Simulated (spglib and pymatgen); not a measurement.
Total pair distribution g(r) of the ideal crystal, all pairs weighted alike, broadened by a Gaussian of σ = 0.08 Å:

```
r (Å) | g(r)
      1.5 |  0.00
      1.6 |  0.01
      1.7 | ## 0.26
      1.8 | ############# 1.42
      1.9 | ############################# 3.24
      2.0 | ############################## 3.34
      2.1 | ######## 0.94
      2.2 | # 0.06
      2.3 |  0.00
      2.4 |  0.00
      2.5 |  0.02
      2.6 | ### 0.32
      2.7 | ########## 1.12
      2.8 | ################### 2.15
      2.9 | ###################### 2.49
      3.0 | ############ 1.31
      3.1 | #### 0.48
      3.2 | ### 0.29
      3.3 | ############### 1.65
      3.4 | ######################### 2.76
      3.5 | ################# 1.93
      3.6 | ######### 1.00
      3.7 | ## 0.18
      3.8 | # 0.07
      3.9 | ### 0.33
      4.0 | #### 0.39
      4.1 | ### 0.34
      4.2 | #### 0.44
      4.3 | ###### 0.64
      4.4 | ########## 1.11
      4.5 | ################# 1.88
      4.6 | ################## 1.95
      4.7 | ####### 0.79
      4.8 | ##### 0.54
      4.9 | ############### 1.64
      5.0 | ################### 2.09
      5.1 | ########### 1.19
      5.2 | ######### 1.05
      5.3 | ######## 0.93
      5.4 | ### 0.34
      5.5 | # 0.06
      5.6 | ### 0.29
      5.7 | ########### 1.21
      5.8 | ########## 1.09
      5.9 | ###### 0.61
      6.0 | ############### 1.63
```

Problem. Which structure gives this pair distribution?
A) Cs2NiO2, I4/mmm (No. 139), a = b = 4.4043 Å, c = 13.5829 Å, α = β = γ = 90.00°
B) NiH2O2, P-3m1 (No. 164), a = b = 3.1251 Å, c = 4.4734 Å, α = β = 90.00°, γ = 120.00°
C) Co(NiO2)2, Fd-3m, origin choice 1 (No. 227), a = b = c = 8.1234 Å, α = β = γ = 90.00°
D) K2NiO2, I4/mmm (No. 139), a = b = 3.9237 Å, c = 12.7397 Å, α = β = γ = 90.00°

Solution. C, Co(NiO2)2, Fd-3m, origin choice 1 (No. 227), a = b = c = 8.1234 Å, α = β = γ = 90.00°

Other candidates: Cs2NiO2, DFT-relaxed, Materials Project mp-755100; NiH2O2, DFT-relaxed, Materials Project mp-27912; K2NiO2, DFT-relaxed, Materials Project mp-19252.

Structure: Materials Project mp-754168, relaxed with DFT. Worked out with spglib and pymatgen to 0.01 Å.
